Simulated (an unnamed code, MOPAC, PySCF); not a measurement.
Dissociation curve of NH, singlet (an excited spin state: the ground state is a triplet).

Levels of theory: RKS-PBE0 = unnamed code with restricted PBE0/cc-pVTZ; PM3, restricted, heats of formation (MOPAC); RHF/STO-3G = PySCF 2.14.0 with restricted Hartree-Fock/STO-3G; NEVPT2 = unnamed code with SC NEVPT2 on CASSCF(6,5)/cc-pVTZ, frozen core.

Energies are in kJ/mol, each relative to the lowest point of its own curve between 0.85 and 1.22 Å, where full CI is lowest.

| R / Å | RKS-PBE0 | PM3 | RHF/STO-3G | NEVPT2 |
|---|---|---|---|---|
| 0.73 | 367.7 | 180.8 | (withheld) | 370.7 |
| 0.80 | 182.3 | 83.8 | (withheld) | 184.6 |
| 0.85 | 100.3 | 39.6 | 181.8 | 102.1 |
| 0.89 | 56.3 | 17.1 | 114.2 | 57.8 |
| 0.93 | 27.2 | 4.4 | 65.7 | 28.3 |
| 0.97 | 9.8 | 0.0 | 32.6 | 10.4 |
| 0.99 | 4.6 | 0.5 | (withheld) | 5.0 |
| 1.03 | 0.0 | 6.1 | 5.8 | 0.0 |
| 1.07 | 1.7 | 16.7 | 0.0 | 1.2 |
| 1.11 | 8.2 | 31.1 | 1.9 | 7.3 |
| 1.14 | 15.6 | 43.8 | 7.4 | 14.3 |
| 1.22 | 43.0 | 82.4 | 35.9 | 40.3 |
| 1.29 | 72.7 | 118.4 | 72.8 | 68.5 |
| 1.39 | 119.8 | 169.3 | 137.6 | 112.6 |
| 1.50 | 173.5 | 224.4 | 218.0 | 161.3 |
| 1.62 | 230.7 | 287.0 | 310.0 | 210.7 |
| 1.82 | (withheld) | (withheld) | 461.1 | 279.2 |
| 1.99 | 383.4 | 495.6 | 579.5 | 322.6 |
| 2.26 | 468.4 | 612.1 | 738.9 | 366.7 |
| 2.55 | 537.9 | 699.8 | 869.0 | 390.5 |
| 2.97 | 607.4 | 784.9 | 994.7 | 403.6 |
| 3.45 | 656.0 | 843.0 | (withheld) | 409.0 |

Question: Complete the blanks.

Answer: 
- 0.73, RHF/STO-3G: 551.5
- 0.80, RHF/STO-3G: 300.2
- 0.99, RHF/STO-3G: 20.9
- 1.82, RKS-PBE0: 318.4
- 1.82, PM3: 401.4
- 3.45, RHF/STO-3G: 1076.1

The restricted form behind RKS-PBE0, PM3, RHF/STO-3G keeps the bonding electrons paired and can't separate into open-shell fragments.
